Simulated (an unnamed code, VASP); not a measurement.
# ZnGeSb2 in two plane-wave programs, part 2 of 3

One calculation is typed for both programs; each brings its own data sets and cutoff. How far apart do they land? The cell is invented: As first built, before any earlier steps moved the atoms: it takes the ZnGeP2 structure with some of its atoms replaced by other elements, volume scaled by an estimate. It may not be a known or stable phase. The cell comes out of the VASP series on this material, whose earlier steps may have relaxed, scaled or displaced it; both programs get it as it stands.

VASP 6.6.1 and the unnamed code.

So far: The structure; the unnamed code: zone-centre phonons, PBE.

**3. VASP: zone-centre phonons, PBE**

Level of this step: PBE; plane waves and PAW (Sb, Ge_d, Zn); invented cell (VASP).

The same cell, functional, mesh and smearing now go to VASP, with its own data sets and cutoff.

Lines of VASP's logs that name or quote its potential files are left out.

The input, INCAR:

```
SYSTEM = ZnGeSb2
PREC = Accurate
ENCUT = 410
EDIFF = 1E-08
NELM = 100
ISMEAR = 1
SIGMA = 0.2
LREAL = .FALSE.
ALGO = Normal
GGA = PE
NBANDS = 24
LORBIT = 11
LWAVE = .FALSE.
LCHARG = .FALSE.
KPAR = 2
IBRION = 8
ISIF = 2
```

The input, POSCAR:

```
ZnGeSb2
1.0
    4.3849205807      0.0000000000      0.0000000000
    0.0000000000      4.3849205807      0.0000000000
    0.0000000000      0.0000000000      6.1358124824
Sb Ge Zn
2 1 1
Direct
    0.0000000000      0.5000000000      0.2382535967
    0.5000000000      0.0000000000      0.7617464033
    0.5000000000      0.5000000000      0.5000000000
    0.0000000000      0.0000000000      0.0000000000
```

The input, KPOINTS:

```
Automatic mesh
0
Gamma
9 9 7
0 0 0
```

PAW data sets: Sb, Ge_d and Zn (PBE family, release 64).

The run is started by

```
$ mpirun -np 2 vasp_std
```

Log:

```text
[banner, memory and clock lines left out]
running    2 mpi-ranks, on    1 nodes
 distrk:  each k-point on    1 cores,    2 groups
 distr:  one band on    1 cores,    1 groups

 POSCAR found type information on POSCAR SbGeZn
 POSCAR found :  3 types and       4 ions
 LDA part: xc-table for (Slater+PW92), standard interpolation
 POSCAR, INCAR and KPOINTS ok, starting setup
 FFT: planning ... GRIDC
 FFT: planning ... GRID_SOFT
 FFT: planning ... GRID
 WAVECAR not read
 entering main loop
       N       E                     dE             d eps       ncg     rms          rms(c)
DAV:   1     0.223397447844E+03    0.22340E+03   -0.14918E+04  3264   0.194E+03
DAV:   2     0.147435064189E+02   -0.20865E+03   -0.20379E+03  3000   0.479E+02
DAV:   3    -0.130876618444E+02   -0.27831E+02   -0.27710E+02  3624   0.127E+02
DAV:   4    -0.140550686409E+02   -0.96741E+00   -0.96722E+00  3184   0.261E+01
DAV:   5    -0.140774692619E+02   -0.22401E-01   -0.22400E-01  3624   0.427E+00    0.476E+00
DAV:   6    -0.139226470439E+02    0.15482E+00   -0.73146E-01  3456   0.157E+01    0.321E+00
DAV:   7    -0.139010381416E+02    0.21609E-01   -0.12979E-01  3352   0.421E+00    0.142E+00
DAV:   8    -0.138991374690E+02    0.19007E-02   -0.23353E-02  3632   0.131E+00    0.170E-01
DAV:   9    -0.138998000443E+02   -0.66258E-03   -0.25865E-03  3320   0.492E-01    0.745E-02
DAV:  10    -0.139001548903E+02   -0.35485E-03   -0.63191E-04  3224   0.245E-01    0.222E-02
DAV:  11    -0.139001859342E+02   -0.31044E-04   -0.64026E-05  3472   0.885E-02    0.115E-02
DAV:  12    -0.139002024223E+02   -0.16488E-04   -0.34197E-05  3176   0.322E-02    0.386E-03
DAV:  13    -0.139002030271E+02   -0.60482E-06   -0.15289E-06  3544   0.182E-02    0.153E-03
DAV:  14    -0.139002033978E+02   -0.37065E-06   -0.62340E-07  3144   0.499E-03    0.850E-04
DAV:  15    -0.139002033692E+02    0.28596E-07   -0.31054E-08  3520   0.146E-03    0.427E-04
DAV:  16    -0.139002034035E+02   -0.34314E-07   -0.11173E-08  2352   0.132E-03    0.130E-04
DAV:  17    -0.139002033841E+02    0.19414E-07   -0.14462E-09  1704   0.566E-04    0.459E-05
DAV:  18    -0.139002033877E+02   -0.36098E-08   -0.38522E-10  1728   0.178E-04
   1 F= -.13900203E+02 E0= -.13901312E+02  d E =0.332496E-02
 Linear response reoptimize wavefunctions to high precision
DAV:   1    -0.139002033869E+02    0.81218E-09   -0.85073E-11  1784   0.106E-04
DAV:   2    -0.139002033869E+02   -0.36380E-11   -0.22972E-11  1616   0.396E-05
 Linear response DOF=           7
 Linear response progress:
  Degree of freedom:   1/  7
       N       E                     dE             d eps       ncg     rms          rms(c)
RMM:   1    -0.283125507389E-01   -0.28313E-01    0.23246E-02 15365   0.963E-01
RMM:   2    -0.264120490582E-01    0.19005E-02   -0.27826E-03 14312   0.294E-01    0.576E-02
RMM:   3    -0.264289291084E-01   -0.16880E-04   -0.11555E-04 15056   0.787E-02    0.322E-02
RMM:   4    -0.264598303470E-01   -0.30901E-04   -0.25375E-05 15692   0.333E-02    0.434E-03
RMM:   5    -0.264562420771E-01    0.35883E-05   -0.18406E-06 16060   0.888E-03    0.154E-03
RMM:   6    -0.264487118599E-01    0.75302E-05   -0.29528E-07 15935   0.293E-03    0.624E-04
RMM:   7    -0.264461991939E-01    0.25127E-05   -0.95447E-08 15786   0.110E-03    0.953E-05
RMM:   8    -0.264462592695E-01   -0.60076E-07   -0.21321E-08 16032   0.396E-04    0.288E-05
RMM:   9    -0.264463325748E-01   -0.73305E-07   -0.60829E-09 15946   0.150E-04    0.124E-05
RMM:  10    -0.264463688184E-01   -0.36244E-07   -0.15262E-09 15993   0.597E-05    0.379E-06
RMM:  11    -0.264463694941E-01   -0.67568E-09   -0.74430E-10 15537   0.244E-05    0.107E-06
 first order change of Fermi-energy   0.14175E-04
 force on displaced ion       1 direction 1 :  -6.219   0.000   0.000
 Linear response progress:
  Degree of freedom:   2/  7
       N       E                     dE             d eps       ncg     rms          rms(c)
RMM:   1    -0.287789738328E-01   -0.28779E-01    0.33768E-02 15771   0.103E+00
RMM:   2    -0.274989166665E-01    0.12801E-02   -0.29176E-03 13664   0.295E-01    0.713E-02
RMM:   3    -0.274789995344E-01    0.19917E-04   -0.20356E-04 15851   0.771E-02    0.400E-02
RMM:   4    -0.274761179000E-01    0.28816E-05   -0.28977E-05 15886   0.307E-02    0.671E-03
RMM:   5    -0.274890231383E-01   -0.12905E-04   -0.18323E-06 15907   0.788E-03    0.237E-03
RMM:   6    -0.274937509114E-01   -0.47278E-05   -0.33786E-07 15688   0.307E-03    0.647E-04
RMM:   7    -0.274941933219E-01   -0.44241E-06   -0.42778E-08 15756   0.947E-04    0.187E-04
RMM:   8    -0.274942436999E-01   -0.50378E-07   -0.18480E-08 15862   0.437E-04    0.432E-05
RMM:   9    -0.274941934638E-01    0.50236E-07   -0.22440E-09 15919   0.139E-04    0.209E-05
RMM:  10    -0.274942005976E-01   -0.71339E-08    0.21508E-10 15767   0.527E-05    0.667E-06
 first order change of Fermi-energy   0.53565E-04
 force on displaced ion       1 direction 2 :   0.000  -7.500   0.000
 Linear response progress:
  Degree of freedom:   3/  7
       N       E                     dE             d eps       ncg     rms          rms(c)
RMM:   1    -0.337287233801E-01   -0.33729E-01    0.26913E-02  8886   0.107E+00
RMM:   2    -0.314799640261E-01    0.22488E-02   -0.36142E-03  8841   0.306E-01    0.699E-02
RMM:   3    -0.314336418544E-01    0.46322E-04   -0.18030E-04  9111   0.923E-02    0.407E-02
[...]
RMM:  11    -0.313990654791E-01   -0.28801E-07   -0.11590E-09  9333   0.515E-05    0.553E-06
RMM:  12    -0.313990732121E-01   -0.77330E-08   -0.12859E-10  8934   0.187E-05    0.176E-06
 first order change of Fermi-energy   0.13691E+00
 force on displaced ion       1 direction 3 :   0.000   0.000  -8.106
 Linear response progress:
  Degree of freedom:   4/  7
       N       E                     dE             d eps       ncg     rms          rms(c)
RMM:   1    -0.188971057961E+00   -0.18897E+00    0.70970E+00  8486   0.494E+01
RMM:   2    -0.196150683236E+00   -0.71796E-02   -0.15995E-02 14496   0.717E-01    0.508E-02
RMM:   3    -0.196141525793E+00    0.91574E-05   -0.80402E-04 14883   0.198E-01    0.304E-02
RMM:   4    -0.196039031325E+00    0.10249E-03   -0.78468E-05 15911   0.701E-02    0.498E-03
RMM:   5    -0.196034190078E+00    0.48412E-05   -0.12475E-05 15950   0.267E-02    0.186E-03
RMM:   6    -0.196041826817E+00   -0.76367E-05   -0.29997E-06 16272   0.105E-02    0.575E-04
RMM:   7    -0.196044242889E+00   -0.24161E-05   -0.72826E-07 16372   0.483E-03    0.309E-04
RMM:   8    -0.196044448500E+00   -0.20561E-06   -0.31922E-07 16604   0.245E-03    0.676E-05
RMM:   9    -0.196045121161E+00   -0.67266E-06   -0.21859E-07 17123   0.118E-03    0.596E-05
RMM:  10    -0.196045414143E+00   -0.29298E-06   -0.19856E-07 16742   0.637E-04    0.174E-05
RMM:  11    -0.196045585435E+00   -0.17129E-06   -0.29314E-07 17260   0.353E-04    0.132E-05
RMM:  12    -0.196045742625E+00   -0.15719E-06   -0.18794E-07 16929   0.210E-04    0.597E-06
RMM:  13    -0.196045697561E+00    0.45064E-07   -0.12340E-07 16809   0.129E-04    0.870E-06
RMM:  14    -0.196045754572E+00   -0.57011E-07   -0.83914E-08 16523   0.815E-05    0.414E-06
RMM:  15    -0.196045750175E+00    0.43963E-08   -0.58274E-08 15138   0.519E-05    0.596E-06
 first order change of Fermi-energy   0.64385E-05
 force on displaced ion       3 direction 1 :  -6.415   0.000   0.001
 Linear response progress:
  Degree of freedom:   5/  7
       N       E                     dE             d eps       ncg     rms          rms(c)
RMM:   1    -0.193173394947E+00   -0.19317E+00    0.71043E+00  5307   0.493E+01
RMM:   2    -0.200024733176E+00   -0.68513E-02   -0.16263E-02  9162   0.724E-01    0.646E-02
RMM:   3    -0.199921555084E+00    0.10318E-03   -0.87260E-04  9391   0.206E-01    0.357E-02
RMM:   4    -0.199777223132E+00    0.14433E-03   -0.10280E-04  9801   0.749E-02    0.113E-02
RMM:   5    -0.199753866678E+00    0.23356E-04   -0.17103E-05  9869   0.303E-02    0.251E-03
RMM:   6    -0.199767681654E+00   -0.13815E-04   -0.31605E-06  9657   0.112E-02    0.128E-03
RMM:   7    -0.199777717426E+00   -0.10036E-04   -0.78575E-07  9859   0.518E-03    0.350E-04
RMM:   8    -0.199777235092E+00    0.48233E-06   -0.21181E-07 10093   0.250E-03    0.236E-04
RMM:   9    -0.199778706662E+00   -0.14716E-05   -0.53576E-08 10031   0.123E-03    0.610E-05
RMM:  10    -0.199779085131E+00   -0.37847E-06   -0.32162E-08 10395   0.607E-04    0.350E-05
RMM:  11    -0.199779321482E+00   -0.23635E-06   -0.22532E-08 10248   0.313E-04    0.819E-06
RMM:  12    -0.199779342618E+00   -0.21136E-07    0.16027E-08 10646   0.165E-04    0.684E-06
RMM:  13    -0.199779378998E+00   -0.36380E-07   -0.23774E-08 10557   0.889E-05    0.309E-06
RMM:  14    -0.199779392741E+00   -0.13743E-07   -0.35883E-08 10317   0.488E-05    0.183E-06
RMM:  15    -0.199779404723E+00   -0.11981E-07   -0.52645E-08  9746   0.273E-05    0.812E-07
RMM:  16    -0.199779409474E+00   -0.47514E-08   -0.38833E-08  8443   0.157E-05    0.313E-07
 first order change of Fermi-energy  -0.18679E-03
 force on displaced ion       3 direction 3 :   0.000   0.000 -10.184
 Linear response progress:
  Degree of freedom:   6/  7
       N       E                     dE             d eps       ncg     rms          rms(c)
RMM:   1    -0.211913660748E+00   -0.21191E+00   -0.18210E-02 11870   0.135E+00
RMM:   2    -0.210589269446E+00    0.13244E-02   -0.20695E-03 13806   0.269E-01    0.552E-02
RMM:   3    -0.210453629109E+00    0.13564E-03   -0.48847E-05 15471   0.392E-02    0.326E-02
RMM:   4    -0.210294681233E+00    0.15895E-03   -0.18075E-05 15818   0.233E-02    0.329E-03
RMM:   5    -0.210294093499E+00    0.58773E-06   -0.30261E-07 15318   0.407E-03    0.124E-03
RMM:   6    -0.210296574668E+00   -0.24812E-05   -0.77036E-08 16078   0.168E-03    0.289E-04
RMM:   7    -0.210295685453E+00    0.88922E-06    0.80692E-09 16082   0.435E-04    0.888E-05
RMM:   8    -0.210294806672E+00    0.87878E-06    0.99375E-10 15917   0.201E-04    0.198E-05
RMM:   9    -0.210294949170E+00   -0.14250E-06   -0.22940E-09 15986   0.622E-05    0.557E-06
RMM:  10    -0.210294976607E+00   -0.27437E-07   -0.52559E-10 16157   0.212E-05    0.173E-06
RMM:  11    -0.210294988240E+00   -0.11633E-07   -0.66743E-10 14105   0.968E-06    0.715E-07
RMM:  12    -0.210294983080E+00    0.51601E-08   -0.39458E-10 10802   0.466E-06    0.253E-07
 first order change of Fermi-energy  -0.33934E-05
 force on displaced ion       4 direction 1 :  -6.072   0.000   0.002
 Linear response progress:
  Degree of freedom:   7/  7
       N       E                     dE             d eps       ncg     rms          rms(c)
RMM:   1    -0.214324920466E+00   -0.21432E+00   -0.21832E-02  7607   0.135E+00
RMM:   2    -0.212828236003E+00    0.14967E-02   -0.27633E-03  8685   0.282E-01    0.660E-02
RMM:   3    -0.212597272380E+00    0.23096E-03   -0.81961E-05  9466   0.445E-02    0.368E-02
RMM:   4    -0.212368932645E+00    0.22834E-03   -0.30763E-05  9594   0.282E-02    0.726E-03
RMM:   5    -0.212348280601E+00    0.20652E-04   -0.12436E-06  9728   0.611E-03    0.196E-03
RMM:   6    -0.212355567870E+00   -0.72873E-05   -0.26835E-07  9685   0.236E-03    0.537E-04
RMM:   7    -0.212356753345E+00   -0.11855E-05   -0.40348E-08  9757   0.879E-04    0.138E-04
RMM:   8    -0.212356303933E+00    0.44941E-06   -0.76963E-09  9830   0.342E-04    0.560E-05
RMM:   9    -0.212356363095E+00   -0.59162E-07    0.56656E-11  9895   0.114E-04    0.240E-05
RMM:  10    -0.212356519240E+00   -0.15615E-06    0.97376E-11  9888   0.601E-05    0.424E-06
RMM:  11    -0.212356534748E+00   -0.15508E-07    0.18274E-10  9830   0.188E-05    0.258E-06
RMM:  12    -0.212356552035E+00   -0.17286E-07   -0.23423E-10  9256   0.903E-06    0.917E-07
RMM:  13    -0.212356549581E+00    0.24533E-08   -0.25710E-10  6120   0.354E-06    0.369E-07
 first order change of Fermi-energy   0.16215E-04
 force on displaced ion       4 direction 3 :   0.000   0.000  -5.501
 Linear response finished
```

(Part 2 of 3 ends here.)

[Lines on the potential files, build, host, timing and source positions are cut from VASP's logs without a mark.]

[Logs are printed without paths, hosts, clocks, repeated set-up lines and the standing remarks that a program may print on its own settings, such as how far it seeks lower states.]

[Hosts, paths, dates, database ids (printed as entryN), source tags and the programs' standing remarks are cut or masked in the printed files.]
